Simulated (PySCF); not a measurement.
Gas-phase reaction: 2 SiHF → 2 SiH + F2

Energies from PySCF (xtb for GFN2), thermal terms from the rigid-rotor harmonic-oscillator model, ideal gas at 1 bar. † marks an energy on the PBE0/def2-TZVP geometry and frequencies; other levels use their own. MP2 and CCSD(T) freeze the core. Open shells (unrestricted): SiH (multiplicity 2); the rest are closed-shell singlets. GFN2 has no spin-polarisation term. Spin-orbit splitting is ignored; it lowers the true energy and changes the entropy of SiH. SiHF: computed as isolated molecules; such fragments, hydroxides, amides, oligomers or adducts are transient or little studied in the gas. MP2 isn't extrapolated to the basis-set limit. CCSD(T) isn't extrapolated to the basis-set limit. Warning, large T1 diagnostic: SiH (CCSD(T)/def2-TZVPP†).

| level | ΔH°(298 K), kJ |
|---|---|
| CCSD(T)/def2-SVP† | ___ |
| CCSD(T)/def2-TZVPP† | ___ |
| GFN2-xTB | ___ |
| HF/def2-TZVP† | 995 |
| MP2/def2-TZVPP† | 1076 |
| PBE/def2-SVP | 964 |
| PBE/def2-TZVP† | 997 |
| PBE0/def2-SVP† | ___ |
| ωB97M-V/def2-TZVP† | 1059 |

Task: Complete the blanks.

Result: 
- CCSD(T)/def2-SVP†, ΔH°(298 K), kJ: 968
- CCSD(T)/def2-TZVPP†, ΔH°(298 K), kJ: 1027
- GFN2-xTB, ΔH°(298 K), kJ: 1026
- PBE0/def2-SVP†, ΔH°(298 K), kJ: 976
